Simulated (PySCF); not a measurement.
Gas-phase reaction: 2 WO₃ + 4 Cl → 2 WO₂Cl₂ + O₂

Computed with PySCF and rigid-rotor harmonic-oscillator thermochemistry at 1 bar. † marks an energy on the PBE0/def2-TZVP geometry and frequencies. MP2 freezes the core. Open shells (unrestricted): Cl (multiplicity 2), O₂ (multiplicity 3); the rest are closed-shell singlets. Spin-orbit splitting is ignored; it lowers the true energy and changes the entropy of Cl. W: scalar-relativistic def2 core potential, no spin-orbit coupling. MP2 isn't extrapolated to the basis-set limit.

ωB97M-V/def2-TZVP† gives ΔH°(298 K) = -1191 kJ.

Question: What do MP2/def2-TZVPP†, HF/def2-TZVP†, ωB97X-V/def2-TZVP† give?

Answer: MP2/def2-TZVPP†: -1139 kJ; HF/def2-TZVP†: -988 kJ; ωB97X-V/def2-TZVP†: -1195 kJ. For scale, ΔH°(298 K) is -1191 kJ at this level, -1195 kJ at ωB97X-V/def2-TZVP†, and runs from -1341 to -988 kJ over the 18 levels computed.
